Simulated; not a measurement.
Starting geometry of a relaxation: [SiH(Me)3]+, multiplicity 4.

```xyz
14

Si     0.0836     0.2130     0.4618
C     -0.9356     1.3747    -0.6646
C      1.7582    -0.1589    -0.3011
C     -0.8662    -1.4320     0.6637
H      0.2535     0.8727     1.7702
H     -1.1004     0.9557    -1.6733
H     -1.8998     1.5957    -0.2322
H     -0.4126     2.3359    -0.8181
H      2.3568    -0.7299     0.3254
H      1.6769    -0.5548    -1.2648
H      2.3247     0.8166    -0.4253
H     -1.0297    -1.9309    -0.2640
H     -1.8668    -1.2565     1.1073
H     -0.3427    -2.1011     1.3151
```
Charge +1, spin multiplicity 4.

Where does a relaxation with PBE/def2-TZVP, unrestricted take it?

After 55 energy evaluations the energy has fallen by 110.5 kcal/mol and it ends as a complex of C2H7Si + CH3 (closest contact H6···H13 2.4 Å, total charge +1). Against the intended bonding: No longer counted as bonds: Si1–C4 (1.91 → 3.14 Å). The end point (C1): minimum of the loosely bound pieces.

Final geometry:
```xyz
14

Si     0.4827     0.7250     0.7910
C     -1.0774     1.4768    -0.2776
C      1.8439    -0.0962    -0.1690
C     -1.0706    -1.9616     0.3064
H      0.6260     2.3021     0.7380
H     -1.4207     0.4246    -0.4258
H     -1.7357     2.0788     0.3539
H     -0.7317     1.9702    -1.1915
H      1.9692    -1.1543     0.0922
H      1.6590     0.0026    -1.2506
H      2.7782     0.4389     0.0783
H     -0.6708    -2.2934    -0.6513
H     -2.1320    -1.7256     0.3854
H     -0.5203    -2.1877     1.2207
```

At this level the state lies 93.5 kcal/mol above the end found at multiplicity 2. At the end point <S²> = 3.76. Which piece holds the charge and spin is not read from the run. Distances between the pieces and their soft modes are only loosely converged. Bonds are judged by distance (1.2 times the sum of covalent radii, 1.32 for bridging hydrogen, 1.5 where pieces are held stiffly; atoms across a flat four-ring of two O, N, S or halogen bridges, and doubly bridged s-block atoms, are not joined).
